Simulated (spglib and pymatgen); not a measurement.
```cif
data_La2Os2Si6
_chemical_formula_sum 'La2 Si6 Os2'
_space_group_name_H-M_alt 'I4mm'
_space_group_IT_number 107
_space_group_name_Hall 'I 4 -2'
_cell_length_a 4.28587
_cell_length_b 4.28587
_cell_length_c 9.97989
_cell_angle_alpha 90.000
_cell_angle_beta 90.000
_cell_angle_gamma 90.000
loop_
_atom_site_label
_atom_site_type_symbol
_atom_site_symmetry_multiplicity
_atom_site_Wyckoff_symbol
_atom_site_fract_x
_atom_site_fract_y
_atom_site_fract_z
_atom_site_occupancy
La1 La 2 a 0.00000 0.00000 0.99856 1
Si1 Si 2 a 0.00000 0.00000 0.41925 1
Si2 Si 4 b 0.00000 0.50000 0.26042 1
Os1 Os 2 a 0.00000 0.00000 0.65535 1
```

Task: What layers does a cut along (001) meet, and what is the surface unit cell?

Result: Surface mesh 4.286 Å × 4.286 Å, angle 90.0°, area 18.37 Å². The stacking repeats (up to a lateral shift) every 4.990 Å. Layers (atoms within 0.1 Å grouped), per mesh:

```csv
layer,height (Å),atoms,gap to next (Å)
1,0.00,Si,0.79
2,0.79,La,1.56
3,2.36,Os,1.05
4,3.40,Si2,1.59
```

The structure is the DFT-relaxed one (GGA, GGA+U or r2SCAN) of Materials Project entry mp-1069882. By spglib and pymatgen, symprec 0.01 Å.
